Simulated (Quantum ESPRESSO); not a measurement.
## SiPb2 (Fm-3m): zone-centre phonons

Aim: the zone-centre modes of SiPb2 (Fm-3m).

Program: Quantum ESPRESSO 7.5. Level of theory: DFT LDA, scalar-relativistic, plane waves, PseudoDojo norm-conserving pseudopotentials. Results are calculated unless marked as measured.

The structure was built from a prototype and need not be the compound's stable phase.

**1. The starting structure**

The structure is cubic, space group Fm-3m (No. 225). The conventional cell has a = 6.961 Å, b = 6.961 Å, c = 6.961 Å, α = 90.00°, β = 90.00°, γ = 90.00°. Nearest to Si lie 8 Pb at 3.01 Å. Pb has 4 Si at 3.01 Å nearest. Farther neighbours are not listed.

**2. A probe with smearing**

A cheap run with smearing and empty bands tells whether the crystal has a gap, which decides between fixed occupations and smearing later on.

probe.in

```
&control
   calculation = 'scf'
   prefix = 'x'
   outdir = './tmp'
   pseudo_dir = './pseudo'
   tprnfor = .true.
   tstress = .true.
   verbosity = 'high'
/
&system
   ibrav = 2
   celldm(1) = 13.15525283
   nat = 3
   ntyp = 2
   ecutwfc = 48.0
   occupations = 'smearing'
   smearing = 'gaussian'
   degauss = 0.01
/
&electrons
   conv_thr = 1.0d-07
   mixing_beta = 0.7
   electron_maxstep = 100
/
ATOMIC_SPECIES
 Si     28.0850  Si.upf
 Pb    207.2000  Pb.upf
ATOMIC_POSITIONS crystal
 Si     0.000000000   0.000000000   0.000000000
 Pb     0.750000000   0.750000000   0.750000000
 Pb     0.250000000   0.250000000   0.250000000
K_POINTS automatic
 4 4 4 0 0 0
```

Command:

```console
> OMP_NUM_THREADS=1 mpirun -n 4 pw.x -nk 4 -in probe.in > probe.out
```

The program printed:

```text
[banners, grids, parts of the stress and lines that vanish by symmetry left out]
Program PWSCF v.7.5
     bravais-lattice index     =            2
     lattice parameter (alat)  =      13.1553  a.u.
[...]
kinetic-energy cutoff     =      48.0000  Ry
     charge density cutoff     =     192.0000  Ry
     scf convergence threshold =      1.0E-07
[...]
Exchange-correlation= SLA  PW   NOGX NOGC
                           (   1   4   0   0   0   0   0)
[...]
48 Sym. Ops., with inversion, found
[...]
(     0          1          0      )
                  (     0          0          1      )
[...]
(  0.0000000  1.0000000  0.0000000 )
                  (  0.0000000  0.0000000  1.0000000 )
[...]
(     1          0         -1      )
                  (     0          0         -1      )
[...]
(     0          1         -1      )
                  (     0          1          0      )
[...]
( -1.0000000  0.0000000  0.0000000 )
                  (  0.0000000  1.0000000  0.0000000 )
[...]
number of k points=     8  Gaussian smearing, width (Ry)=  0.0100
[...]
End of self-consistent calculation
[...]
the Fermi energy is     9.3197 ev
!    total energy              =    -289.48113404 Ry
[...]
convergence has been achieved in   8 iterations
[...]
atom    1 type  1   force =     0.00000000    0.00000000    0.00000000
     atom    2 type  2   force =     0.00000000    0.00000000    0.00000000
     atom    3 type  2   force =     0.00000000    0.00000000   -0.00000000
[...]
Total force =     0.000000     Total SCF correction =     0.000000
[...]
total   stress  (Ry/bohr**3)                   (kbar)     P=       -7.03
[...]
XML data file, charge density, pseudopotentials, collected wavefunctions

   JOB DONE.
```

Wall time 6.6 s (4 MPI ranks of Arm Neoverse N1, shared host); 26 s of CPU time.

Numbers from this step:

```yaml
volume_per_atom: 28.11 Å³
pressure: -0.703 GPa
gap_on_the_k_mesh: 0 eV
```

No gap opens on this mesh, so smearing is kept; the start stands at -0.70 GPa.

**3. Relaxation**

Frequencies change by per cents with a per cent of volume, so the structure is first brought to rest at this level of theory.

relax.in

```
&control
   calculation = 'vc-relax'
   prefix = 'x'
   outdir = './tmp'
   pseudo_dir = './pseudo'
   tprnfor = .true.
   tstress = .true.
   forc_conv_thr = 2.0d-05
   etot_conv_thr = 1.0d-07
   nstep = 40
/
&system
   ibrav = 2
   celldm(1) = 13.15525283
   nat = 3
   ntyp = 2
   ecutwfc = 48.0
   occupations = 'smearing'
   smearing = 'mv'
   degauss = 0.02
/
&electrons
   conv_thr = 1.0d-11
   mixing_beta = 0.7
   electron_maxstep = 100
/
&ions
/
&cell
   press_conv_thr = 0.1
/
ATOMIC_SPECIES
 Si     28.0850  Si.upf
 Pb    207.2000  Pb.upf
ATOMIC_POSITIONS crystal
 Si     0.000000000   0.000000000   0.000000000
 Pb     0.750000000   0.750000000   0.750000000
 Pb     0.250000000   0.250000000   0.250000000
K_POINTS automatic
 8 8 8 0 0 0
```

Command:

```console
> OMP_NUM_THREADS=1 mpirun -n 4 pw.x -nk 4 -in relax.in > relax.out
```

The program printed:

```text
[banners, grids, parts of the stress and lines that vanish by symmetry left out]
[banner, memory and clock lines left out]
Program PWSCF v.7.5

[...]
kinetic-energy cutoff     =      48.0000  Ry
     charge density cutoff     =     192.0000  Ry
     scf convergence threshold =      1.0E-11
[...]
energy convergence thresh.=      1.0E-07
     force convergence thresh. =      2.0E-05
     press convergence thresh. =      1.0E-01
     Exchange-correlation= SLA  PW   NOGX NOGC
                           (   1   4   0   0   0   0   0)
[...]
48 Sym. Ops., with inversion, found
[...]
number of k points=    29  Marzari-Vanderbilt smearing, width (Ry)=  0.0200
[...]
End of self-consistent calculation
[...]
the Fermi energy is     9.2710 ev
!    total energy              =    -289.49787012 Ry
[...]
convergence has been achieved in  11 iterations
[...]
atom    1 type  1   force =    -0.00000000   -0.00000000   -0.00000000
     atom    2 type  2   force =     0.00000000    0.00000000    0.00000000
     atom    3 type  2   force =    -0.00000000   -0.00000000    0.00000000
     Total force =     0.000000     Total SCF correction =     0.000000
[...]
total   stress  (Ry/bohr**3)                   (kbar)     P=      -13.22
[...]
number of bfgs steps    =   0
[...]
CELL_PARAMETERS (alat= 13.15525283)
[...]
ATOMIC_POSITIONS (crystal)
Si               0.0000000000       -0.0000000000        0.0000000000
Pb               0.7500000000        0.7500000000        0.7500000000
Pb               0.2500000000        0.2500000000        0.2500000000
[...]
New effective cutoffs (rho, wfc):  192.48   48.21
[...]
End of self-consistent calculation
[...]
the Fermi energy is     9.3645 ev
!    total energy              =    -289.49816636 Ry
[...]
convergence has been achieved in   5 iterations
[...]
atom    1 type  1   force =     0.00000000   -0.00000000    0.00000000
     atom    2 type  2   force =    -0.00000000    0.00000000   -0.00000000
     atom    3 type  2   force =    -0.00000000   -0.00000000    0.00000000
     Total force =     0.000000     Total SCF correction =     0.000000
[...]
total   stress  (Ry/bohr**3)                   (kbar)     P=       -9.53
[...]
number of bfgs steps    =   1
[...]
CELL_PARAMETERS (alat= 13.15525283)
[...]
ATOMIC_POSITIONS (crystal)
Si               0.0000000000        0.0000000000       -0.0000000000
[...]
New effective cutoffs (rho, wfc):  193.79   48.53
[...]
End of self-consistent calculation
[...]
the Fermi energy is     9.5061 ev
!    total energy              =    -289.49842696 Ry
[...]
convergence has been achieved in   7 iterations
[...]
atom    1 type  1   force =     0.00000000   -0.00000000   -0.00000000
     atom    2 type  2   force =    -0.00000000   -0.00000000    0.00000000
     atom    3 type  2   force =     0.00000000    0.00000000   -0.00000000
     Total force =     0.000000     Total SCF correction =     0.000000
[...]
total   stress  (Ry/bohr**3)                   (kbar)     P=       -3.86
[...]
number of bfgs steps    =   2
[...]
CELL_PARAMETERS (alat= 13.15525283)
[...]
ATOMIC_POSITIONS (crystal)
[...]
New effective cutoffs (rho, wfc):  194.68   48.76
[...]
End of self-consistent calculation
[...]
the Fermi energy is     9.6028 ev
!    total energy              =    -289.49847688 Ry
[...]
convergence has been achieved in   7 iterations
[...]
atom    1 type  1   force =     0.00000000    0.00000000    0.00000000
     atom    2 type  2   force =    -0.00000000   -0.00000000    0.00000000
     atom    3 type  2   force =     0.00000000    0.00000000   -0.00000000
     Total force =     0.000000     Total SCF correction =     0.000000
[...]
total   stress  (Ry/bohr**3)                   (kbar)     P=        0.05
[...]
number of bfgs steps    =   3
[...]
CELL_PARAMETERS (alat= 13.15525283)
[...]
ATOMIC_POSITIONS (crystal)
[...]
New effective cutoffs (rho, wfc):  194.67   48.75
[...]
End of self-consistent calculation
[...]
the Fermi energy is     9.6016 ev
!    total energy              =    -289.49847689 Ry
[...]
convergence has been achieved in   4 iterations
[...]
atom    1 type  1   force =     0.00000000   -0.00000000    0.00000000
     atom    2 type  2   force =     0.00000000   -0.00000000    0.00000000
     atom    3 type  2   force =     0.00000000    0.00000000    0.00000000
     Total force =     0.000000     Total SCF correction =     0.000000
[...]
total   stress  (Ry/bohr**3)                   (kbar)     P=       -0.00
[...]
bfgs converged in   5 scf cycles and   4 bfgs steps
[...]
End of BFGS Geometry Optimization
     Final enthalpy           =    -289.4984768870 Ry
     File ./tmp/x.bfgs deleted, as requested
[...]
CELL_PARAMETERS (alat= 13.15525283)
[...]
ATOMIC_POSITIONS (crystal)
[...]
Pb               0.7500000000        0.7500000000        0.7500000000
Pb               0.2500000000        0.2500000000        0.2500000000
[...]
Final scf calculation at the relaxed structure.
[...]
kinetic-energy cutoff     =      48.0000  Ry
     charge density cutoff     =     192.0000  Ry
     scf convergence threshold =      1.0E-13
[...]
press convergence thresh. =      1.0E-01
     Exchange-correlation= SLA  PW   NOGX NOGC
                           (   1   4   0   0   0   0   0)
[...]
48 Sym. Ops., with inversion, found
[...]
number of k points=    29  Marzari-Vanderbilt smearing, width (Ry)=  0.0200
[...]
c_bands:  1 eigenvalues not converged
[...]
End of self-consistent calculation
[...]
the Fermi energy is     9.6016 ev
!    total energy              =    -289.49807587 Ry
[...]
convergence has been achieved in  13 iterations
[...]
atom    1 type  1   force =     0.00000000   -0.00000000   -0.00000000
     atom    2 type  2   force =     0.00000000    0.00000000   -0.00000000
     atom    3 type  2   force =     0.00000000    0.00000000   -0.00000000
     Total force =     0.000000     Total SCF correction =     0.000000
[...]
total   stress  (Ry/bohr**3)                   (kbar)     P=       -1.75
[...]
XML data file, charge density, pseudopotentials, collected wavefunctions
```

It took 2 min on 4 MPI ranks.

Step by step:

| step | energy less that of the first step (eV) | largest force (eV/Å) | pressure (GPa) | volume (Å³) |
| --- | --- | --- | --- | --- |
| 1 | 0.0000 | 0.0000 | -1.32 | 84.34 |
| 2 | -0.0040 | 0.0000 | -0.95 | 83.77 |
| 3 | -0.0076 | 0.0000 | -0.39 | 82.93 |
| 4 | -0.0083 | 0.0000 | 0.01 | 82.36 |
| 5 | -0.0083 | 0.0000 | 0.00 | 82.37 |
| 6 | -0.0028 | 0.0000 | -0.17 | 82.37 |

```csv
"conventional cell, symmetrised",before,after,change
a (Å),6.961,6.907,-0.8 %
b (Å),6.961,6.907,-0.8 %
c (Å),6.961,6.907,-0.8 %
volume (Å³/atom),28.11,27.46,-2.3 %
```

The relaxed structure:

```xyz
3
Lattice="-3.4534 0.0000 3.4534 0.0000 3.4534 3.4534 -3.4534 3.4534 0.0000" Properties=species:S:1:pos:R:3 pbc="T T T"
Si    0.0000    0.0000    0.0000
Pb   -5.1800    5.1800    5.1800
Pb   -1.7267    1.7267    1.7267
```

The last row of the table of steps is pw.x's closing run on a basis chosen anew for the final cell, so its energy can jump.

Read from the output:

- volume per atom: 27.46 Å³
- pressure: -0.1750 GPa

The volume changes by -2.3 % from the cell with which this run began.

**4. Ground state**

Perturbation theory inherits every error of the wavefunctions, so the threshold is set near the limit of the arithmetic. Smearing stays on, as the first look found no gap above 0.3 eV.

scf.in

```
&control
   calculation = 'scf'
   prefix = 'x'
   outdir = './tmp'
   pseudo_dir = './pseudo'
   tprnfor = .true.
   tstress = .true.
/
&system
   ibrav = 2
   celldm(1) = 13.05177998
   nat = 3
   ntyp = 2
   ecutwfc = 48.0
   occupations = 'smearing'
   smearing = 'mv'
   degauss = 0.02
/
&electrons
   conv_thr = 1.0d-12
   mixing_beta = 0.7
   electron_maxstep = 100
/
ATOMIC_SPECIES
 Si     28.0850  Si.upf
 Pb    207.2000  Pb.upf
ATOMIC_POSITIONS crystal
 Si     0.000000000   0.000000000   0.000000000
 Pb     0.750000000   0.750000000   0.750000000
 Pb     0.250000000   0.250000000   0.250000000
K_POINTS automatic
 8 8 8 0 0 0
```

Command:

```console
> OMP_NUM_THREADS=1 mpirun -n 4 pw.x -nk 4 -in scf.in > scf.out
```

The program printed:

```text
[banners, grids, parts of the stress and lines that vanish by symmetry left out]
[banner, memory and clock lines left out]
Program PWSCF v.7.5

[...]
kinetic-energy cutoff     =      48.0000  Ry
     charge density cutoff     =     192.0000  Ry
     scf convergence threshold =      1.0E-12
[...]
Exchange-correlation= SLA  PW   NOGX NOGC
                           (   1   4   0   0   0   0   0)
[...]
48 Sym. Ops., with inversion, found
[...]
number of k points=    29  Marzari-Vanderbilt smearing, width (Ry)=  0.0200
[...]
End of self-consistent calculation
[...]
the Fermi energy is     9.6016 ev
!    total energy              =    -289.49807587 Ry
[...]
convergence has been achieved in  12 iterations
[...]
atom    1 type  1   force =     0.00000000    0.00000000    0.00000000
     atom    2 type  2   force =     0.00000000    0.00000000    0.00000000
     atom    3 type  2   force =    -0.00000000   -0.00000000   -0.00000000
     Total force =     0.000000     Total SCF correction =     0.000000
[...]
total   stress  (Ry/bohr**3)                   (kbar)     P=       -1.75
[...]
XML data file, charge density, pseudopotentials, collected wavefunctions
```

It took 31 s on 4 MPI ranks; 2.1 min of CPU time.

The cell stands at -0.17 GPa, close enough for phonons.

**5. Zone-centre response**

At q = 0 one unit cell holds all displacements; symmetry groups them into irreducible representations that are solved one by one. With smeared occupations no response to a homogeneous field can be asked.

ph.in

```
phonons
&inputph
   prefix = 'x'
   outdir = './tmp'
   fildyn = 'g.dyn'
   tr2_ph = 1.0d-18
   alpha_mix(1) = 0.4
   nmix_ph = 8
/
0.000000000 0.000000000 0.000000000
```

Command:

```console
> OMP_NUM_THREADS=1 mpirun -n 4 ph.x -nk 4 -in ph.in > ph.out
```

The program printed:

```text
[banners, grids, parts of the stress and lines that vanish by symmetry left out]
[banner, memory and clock lines left out]
Program PHONON v.7.5

     ./tmp/x.save/

     IMPORTANT: XC functional enforced from input :
     Exchange-correlation= PW
                           (   1   4   0   0   0   0   0)
     Any further DFT definition will be discarded
     Please, verify this is what you really want

     G-vector sticks info

     Reading collected, re-writing distributed wavefunctions in ./tmp/

     Number and degeneracy of irreps per q-point
       N         xq(1)         xq(2)         xq(3)   N irreps
       1   0.000000000   0.000000000   0.000000000       3
        3   3   3

     Calculation of q =    0.0000000   0.0000000   0.0000000

     phonons

     bravais-lattice index     =            2
     lattice parameter (alat)  =      13.0518  a.u.
     unit-cell volume          =     555.8393 (a.u.)^3
     number of atoms/cell      =            3
     number of atomic types    =            2
     kinetic-energy cut-off    =      48.0000  Ry
     charge density cut-off    =     192.0000  Ry
     convergence threshold     =      1.0E-18
     beta                      =       0.4000
     number of iterations used =            8
     Exchange-correlation= PW
                           (   1   4   0   0   0   0   0)

     celldm(1)=   13.05178  celldm(2)=    0.00000  celldm(3)=    0.00000
     celldm(4)=    0.00000  celldm(5)=    0.00000  celldm(6)=    0.00000

     crystal axes: (cart. coord. in units of alat)
               a(1) = ( -0.5000  0.0000  0.5000 )
               a(2) = (  0.0000  0.5000  0.5000 )
               a(3) = ( -0.5000  0.5000  0.0000 )

     reciprocal axes: (cart. coord. in units 2 pi/alat)
               b(1) = ( -1.0000 -1.0000  1.0000 )
               b(2) = (  1.0000  1.0000  1.0000 )
               b(3) = ( -1.0000  1.0000 -1.0000 )

     Atoms inside the unit cell:

     Cartesian axes

     site n.  atom      mass           positions (alat units)
        1  Si     28.0850   tau(    1) = (    0.00000    0.00000    0.00000  )
        2  Pb    207.2000   tau(    2) = (   -0.75000    0.75000    0.75000  )
        3  Pb    207.2000   tau(    3) = (   -0.25000    0.25000    0.25000  )

     Computing dynamical matrix for
                    q = (   0.0000000   0.0000000   0.0000000 )

     49 Sym.Ops. (with q -> -q+G )

     G cutoff =  828.4780  (  25101 G-vectors)     FFT grid: ( 45, 45, 45)

     number of k points=    29  Marzari-Vanderbilt smearing, width (Ry)=  0.0200
                       cart. coord. in units 2pi/alat
        k(    1) = (   0.0000000   0.0000000   0.0000000), wk =   0.0039062
        k(    2) = (  -0.1250000   0.1250000  -0.1250000), wk =   0.0312500
        k(    3) = (  -0.2500000   0.2500000  -0.2500000), wk =   0.0312500
        [... further k-points left out ...]

     PseudoPot. # 1 for Si read from file:
     ./pseudo/Si.upf
     Pseudo is Norm-conserving + core correction, Zval =  4.0
     Using radial grid of 1510 points,  6 beta functions with:
                l(1) =   0
                l(2) =   0
                l(3) =   1
                l(4) =   1
                l(5) =   2
                l(6) =   2

     PseudoPot. # 2 for Pb read from file:
     ./pseudo/Pb.upf
     Pseudo is Norm-conserving + core correction, Zval = 14.0
     Using radial grid of 1638 points,  6 beta functions with:
                l(1) =   0
                l(2) =   0
                l(3) =   1
                l(4) =   1
                l(5) =   2
                l(6) =   2

     Mode symmetry, O_h (m-3m)  point group:

     Atomic displacements:
     There are    3 irreducible representations

     Representation     1      3 modes -  To be done

     Representation     2      3 modes -  To be done

     Representation     3      3 modes -  To be done

     Alpha used in Ewald sum =   1.8000

     Representation #   1 modes #   1   2   3

     Self-consistent Calculation
      thresh= 1.000E-02 alpha_mix =  0.400 |ddv_scf|^2 =  2.570E-06
      thresh= 1.603E-04 alpha_mix =  0.400 |ddv_scf|^2 =  2.127E-08
      thresh= 1.459E-05 alpha_mix =  0.400 |ddv_scf|^2 =  8.414E-10
      thresh= 2.901E-06 alpha_mix =  0.400 |ddv_scf|^2 =  1.933E-11
      thresh= 4.396E-07 alpha_mix =  0.400 |ddv_scf|^2 =  6.372E-13
      thresh= 7.983E-08 alpha_mix =  0.400 |ddv_scf|^2 =  4.310E-14
      thresh= 2.076E-08 alpha_mix =  0.400 |ddv_scf|^2 =  4.878E-16
      thresh= 2.209E-09 alpha_mix =  0.400 |ddv_scf|^2 =  1.454E-17
      thresh= 3.814E-10 alpha_mix =  0.400 |ddv_scf|^2 =  1.502E-18
      thresh= 1.226E-10 alpha_mix =  0.400 |ddv_scf|^2 =  6.445E-21

     End of self-consistent calculation

     Convergence has been achieved

     Representation #   2 modes #   4   5   6

     Self-consistent Calculation
      thresh= 1.000E-02 alpha_mix =  0.400 |ddv_scf|^2 =  1.055E-06
      thresh= 1.027E-04 alpha_mix =  0.400 |ddv_scf|^2 =  6.274E-09
      thresh= 7.921E-06 alpha_mix =  0.400 |ddv_scf|^2 =  9.279E-10
      thresh= 3.046E-06 alpha_mix =  0.400 |ddv_scf|^2 =  9.931E-11
[...]
End of self-consistent calculation

     Convergence has been achieved

     Representation #   3 modes #   7   8   9

     Self-consistent Calculation
[...]
thresh= 2.569E-06 alpha_mix =  0.400 |ddv_scf|^2 =  6.497E-11
      thresh= 8.061E-07 alpha_mix =  0.400 |ddv_scf|^2 =  9.084E-12
      thresh= 3.014E-07 alpha_mix =  0.400 |ddv_scf|^2 =  1.182E-13
      thresh= 3.438E-08 alpha_mix =  0.400 |ddv_scf|^2 =  1.374E-15
      thresh= 3.707E-09 alpha_mix =  0.400 |ddv_scf|^2 =  1.988E-16
      thresh= 1.410E-09 alpha_mix =  0.400 |ddv_scf|^2 =  2.372E-18
      thresh= 1.540E-10 alpha_mix =  0.400 |ddv_scf|^2 =  1.297E-20

     End of self-consistent calculation

     Convergence has been achieved

     Number of q in the star =    1
     List of q in the star:
          1   0.000000000   0.000000000   0.000000000

     Diagonalizing the dynamical matrix

     q = (    0.000000000   0.000000000   0.000000000 )

 **************************************************************************
     freq (    1) =       0.019727 [THz] =       0.658028 [cm-1]
     freq (    2) =       0.019727 [THz] =       0.658028 [cm-1]
     freq (    3) =       0.019727 [THz] =       0.658028 [cm-1]
     freq (    4) =       2.177362 [THz] =      72.628984 [cm-1]
     freq (    5) =       2.177362 [THz] =      72.628984 [cm-1]
     freq (    6) =       2.177362 [THz] =      72.628984 [cm-1]
     freq (    7) =       5.310886 [THz] =     177.152100 [cm-1]
     freq (    8) =       5.310886 [THz] =     177.152100 [cm-1]
     freq (    9) =       5.310886 [THz] =     177.152100 [cm-1]
 **************************************************************************

     Mode symmetry, O_h (m-3m)  point group:

     freq (   1-   3) =          0.7  [cm-1]   --> T_1u G_15  G_4- I
     freq (   4-   6) =         72.6  [cm-1]   --> T_2g G_25' G_5+ R
     freq (   7-   9) =        177.2  [cm-1]   --> T_1u G_15  G_4- I
```

It took 14 min on 4 MPI ranks.

This step gave:

```
largest acoustic frequency at the zone centre before the sum rule : 0.66 cm⁻¹
highest optical zone-centre mode (no LO-TO term)                  : 177.2 cm⁻¹
lowest optical zone-centre mode                                   : 72.63 cm⁻¹
```

The acoustic modes at Γ come out as far as 0.7 cm⁻¹ from zero, where they should vanish, a small numerical error.

(Part 1 of 2 ends here.)

[Host names and launcher messages were left out of these logs when they were recorded.]

[Logs are printed without paths, hosts, clocks, repeated set-up lines and the standing remarks that a program may print on its own settings, such as how far it seeks lower states.]

[Hosts, paths, dates, database ids (printed as entryN), source tags and the programs' standing remarks are cut or masked in the printed files.]
